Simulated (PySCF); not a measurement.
Gas-phase reaction: 2 SiH2(NH2)2 = 2 H3SiNH2 + 2 N + H2

Energies from PySCF, thermal terms from the rigid-rotor harmonic-oscillator model, ideal gas at 1 bar. † marks an energy on the PBE0/def2-TZVP geometry and frequencies. MP2 and CCSD(T) freeze the core. Open shells (unrestricted): N (multiplicity 4); the rest are closed-shell singlets. No R ln 2 is added for the mirror-image form of SiH2(NH2)2. SiH2(NH2)2, H3SiNH2: computed as isolated molecules; such fragments, hydroxides, amides, oligomers or adducts are transient or little studied in the gas. MP2 isn't extrapolated to the basis-set limit; its ΔH°(298 K) is 1041.3 kJ in def2-SVP and 1147.0 kJ in def2-TZVPP. CCSD(T) isn't extrapolated to the basis-set limit; its ΔH°(298 K) is 983.0 kJ in def2-SVP and 1081.5 kJ in def2-TZVPP. The harmonic model lacks anharmonicity and excited electronic states, which grow with temperature; levels with a mode under 35 cm⁻¹ are left out. Internal rotation in SiH2(NH2)2, H3SiNH2 is treated as a harmonic vibration of one conformer, which makes the entropy rough.

ΔH° and ΔS° at 298 K: CCSD(T)/def2-TZVPP† 1082 kJ, 386 J/K; MP2/def2-TZVPP† 1147 kJ, 386 J/K; PBE0/def2-QZVP† 1171 kJ, 386 J/K.

### Question
With the heat capacities included, give log10 K (1 bar) at 500, 600, 800, 1400, 1600 K from CCSD(T)/def2-TZVPP†, MP2/def2-TZVPP†, PBE0/def2-QZVP†.

### Answer
| T (K) | CCSD(T)/def2-TZVPP† | MP2/def2-TZVPP† | PBE0/def2-QZVP† |
|---|---|---|---|
| 500 | -92.7 | -99.5 | -102.1 |
| 600 | -73.8 | -79.5 | -81.6 |
| 800 | -50.2 | -54.5 | -56.0 |
| 1400 | -19.8 | -22.2 | -23.1 |
| 1600 | -14.7 | -16.9 | -17.7 |
